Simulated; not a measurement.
This concerns the formation energy of the neutral V_Cd in CdS (wurtzite, P6₃mc). Reaction: 32 CdS (wurtzite) → cell A + Cd (hcp).

Cell A: a supercell of 64 sites of CdS (wurtzite, P6₃mc) with one empty Cd site amid 4 S; partly filled levels (a metallic host or states in the gap) with PBE; spin state with PBE: run without spin, k-point mesh 3×2×2.
```xyz
63
Lattice="8.3936 0.0000 0.0000 0.0000 14.5381 0.0000 0.0000 0.0000 13.6597" Properties=species:S:1:pos:R:3 pbc="T T T"
Cd     2.0994     1.1962     3.4254
Cd     0.0000     2.4251     0.0085
S      2.0969     1.2016     5.9966
S      0.0000     2.4260     2.5809
Cd     0.0000     4.8586     3.4295
Cd     2.1006     6.0743     0.0059
S      0.0000     4.8505     5.9995
S      2.0989     6.0718     2.5775
Cd     2.1000     1.1977    10.2458
Cd     0.0000     2.4222     6.8374
S      2.0980     1.2074    12.8219
S      0.0000     2.4275     9.4102
Cd     0.0000     4.8647    10.2445
Cd     2.1002     6.1395     6.8067
S      0.0000     4.8501    12.8225
S      2.0956     6.0677     9.3923
Cd     2.1069     8.4946     3.5026
Cd     0.0000     9.6917     0.0057
S      2.1372     8.5274     6.0175
S      0.0000     9.6813     2.5770
Cd     0.0000    12.1059     3.4380
Cd     2.1019    13.3140     0.0042
S      0.0000    12.1149     6.0046
S      2.1053    13.3134     2.5755
Cd     2.1638     8.5250    10.2006
Cd     0.0000     9.6490     6.8001
S      2.0961     8.4863    12.8003
S      0.0000     9.6755     9.3895
Cd     0.0000    12.0966    10.2167
Cd     2.1612    13.2713     6.8140
S      0.0000    12.1126    12.8018
S      2.1060    13.3216     9.3979
Cd     6.2942     1.1962     3.4254
Cd     4.1968     2.4265     0.0066
S      6.2967     1.2016     5.9966
S      4.1968     2.4246     2.5799
Cd     4.1968     4.8548     3.4286
Cd     6.2930     6.0743     0.0059
S      4.1968     4.8540     5.9998
S      6.2947     6.0718     2.5775
Cd     6.2936     1.1977    10.2458
Cd     4.1968     2.4248     6.8317
S      6.2956     1.2074    12.8219
S      4.1968     2.4268     9.4056
Cd     4.1968     4.8640    10.2335
Cd     6.2934     6.1395     6.8067
S      4.1968     4.8497    12.8135
S      6.2980     6.0677     9.3923
Cd     6.2867     8.4946     3.5026
Cd     4.1968     9.6953    -0.0068
S      6.2564     8.5274     6.0175
S      4.1968     9.6859     2.5602
Cd     4.1968    12.0901     3.5043
Cd     6.2917    13.3140     0.0042
S      4.1968    12.0373     6.0144
S      6.2883    13.3134     2.5755
Cd     6.2298     8.5250    10.2006
S      6.2975     8.4863    12.8003
S      4.1968     9.6856     9.2925
Cd     4.1968    12.0215    10.1993
Cd     6.2324    13.2713     6.8140
S      4.1968    12.1154    12.7987
S      6.2876    13.3216     9.3979
```

Reference: Cd (hcp, P6₃/mmc), 2 atoms in the cell, k-point mesh 24×24×10 on the run's own vectors. Conventional cell: a = b = 3.023 Å, c = 5.795 Å, α = β = 90.00°, γ = 120.00°.

Reference: CdS (wurtzite, P6₃mc), 64 atoms in the cell, the relaxed perfect crystal repeated, atoms not moved again, k-point mesh 3×2×2 on the run's own vectors.

Computed with an electronic-structure code (plane waves, PAW), its PAW set soft_1, cutoff 420 eV. The structures are at rest with PBE, within the held lattices. Neutral cells; Fermi-Dirac smearing of at most 0.10 eV in the solids, energies taken to zero width. Larger cells are relaxed from a start prepared with the learned potential CHGNet, on a coarser mesh till forces fall under 0.03 eV/Å, which some starts already meet. A dispersion term (D3(BJ), or D4 for r2SCAN) was computed beside these levels and is taken off wherever the name lacks it. Space groups of crystals are read within 0.01 Å. No zero-point or thermal terms. Cells are local rest points, mostly with their start's symmetry. No correction for cell size. Mesh and cell size may move defect energies by 0.1 eV or more. The value holds for the reservoirs listed; other chemical potentials shift it.

**Question.** Give the value at the level PBE.

**Answer.** 4.10 eV, for 32 CdS (wurtzite) → cell A + Cd (hcp).

The program is a first-principles code.
